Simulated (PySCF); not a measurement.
Gas-phase reaction: GeS + 4 GeH₄ → 5 GeH₃ + SH

Computed with PySCF and rigid-rotor harmonic-oscillator thermochemistry at 1 bar. † marks an energy on the PBE0/def2-TZVP geometry and frequencies; other levels use their own. MP2 freezes the core. Open shells (unrestricted): GeH₃ (multiplicity 2), SH (multiplicity 2, electronic degeneracy 4); the rest are closed-shell singlets. Spin-orbit splitting is ignored; it lowers the true energy and changes the entropy of SH. Ge: all electrons, no relativistic terms. GeH₃: computed as isolated molecules; such fragments, hydroxides, amides, oligomers or adducts are transient or little studied in the gas. MP2 isn't extrapolated to the basis-set limit; its ΔH°(298 K) is 775.6 kJ in def2-SVP and 810.0 kJ in def2-TZVPP. The harmonic model lacks anharmonicity and excited electronic states, which grow with temperature; levels with a mode under 35 cm⁻¹ are left out.

ΔH° and ΔS° at 298 K: BLYP/def2-TZVP† 781 kJ, 242 J/K; HF/def2-TZVP† 541 kJ, 242 J/K; M06-2X/def2-TZVP† 725 kJ, 242 J/K; MP2/def2-TZVPP† 810 kJ, 242 J/K; PBE/def2-SVP 791 kJ, 242 J/K; PBE/def2-TZVP† 784 kJ, 242 J/K.

Task: With the heat capacities included, give log10 K (1 bar) at 500, 600, 800, 1200, 2500 K from BLYP/def2-TZVP†, HF/def2-TZVP†, M06-2X/def2-TZVP†, MP2/def2-TZVPP†, PBE/def2-SVP, PBE/def2-TZVP†.

Result: 
```json
[
 {"T (K)": "500", "BLYP/def2-TZVP†": "-68.9", "HF/def2-TZVP†": "-43.8", "M06-2X/def2-TZVP†": "-63.0", "MP2/def2-TZVPP†": "-71.9", "PBE/def2-SVP": "-69.9", "PBE/def2-TZVP†": "-69.1"},
 {"T (K)": "600", "BLYP/def2-TZVP†": "-55.2", "HF/def2-TZVP†": "-34.3", "M06-2X/def2-TZVP†": "-50.3", "MP2/def2-TZVPP†": "-57.7", "PBE/def2-SVP": "-56.1", "PBE/def2-TZVP†": "-55.4"},
 {"T (K)": "800", "BLYP/def2-TZVP†": "-38.1", "HF/def2-TZVP†": "-22.5", "M06-2X/def2-TZVP†": "-34.5", "MP2/def2-TZVPP†": "-40.0", "PBE/def2-SVP": "-38.8", "PBE/def2-TZVP†": "-38.3"},
 {"T (K)": "1200", "BLYP/def2-TZVP†": "-21.1", "HF/def2-TZVP†": "-10.7", "M06-2X/def2-TZVP†": "-18.7", "MP2/def2-TZVPP†": "-22.4", "PBE/def2-SVP": "-21.6", "PBE/def2-TZVP†": "-21.2"},
 {"T (K)": "2500", "BLYP/def2-TZVP†": "-3.6", "HF/def2-TZVP†": "1.4", "M06-2X/def2-TZVP†": "-2.4", "MP2/def2-TZVPP†": "-4.2", "PBE/def2-SVP": "-3.8", "PBE/def2-TZVP†": "-3.6"}
]
```
